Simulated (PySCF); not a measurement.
H2I2Si. Atoms are numbered in the order given.

```xyz
5

Si     0.0000     0.0000     1.1740
I      2.0211     0.0000    -0.1929
I     -2.0211     0.0000    -0.1929
H      0.0000     1.2307     2.0074
H      0.0000    -1.2307     2.0074
```

Coordinates come from a PBE0-D3(BJ)/def2-SVP optimisation. The isomer is the one that the SMILES or the coordinates give; other isomers of the formula were not compared. The def2 effective core potentials stand for the cores of I; spin–orbit coupling is left out.

These are PySCF with M06-2X/def2-TZVPD values and carry that method's errors.

Mulliken values depend strongly on the basis, most of all with diffuse functions as here. ESP charges are fitted to the potential on shells at 1.4 to 2.0 van der Waals radii. Atomic charges (e):

```
atom  ESP fit  Mulliken
----  -------  --------
Si1         ?      0.24
I2          ?     -0.12
I3          ?     -0.12
H4          ?      0.00
H5          ?      0.00
```

Complete the blanks. (Estimate from the structure and the level; the computed values follow.)


- Si1, ESP fit: -0.24
- I2, ESP fit: 0.00
- I3, ESP fit: 0.00
- H4, ESP fit: 0.12
- H5, ESP fit: 0.12
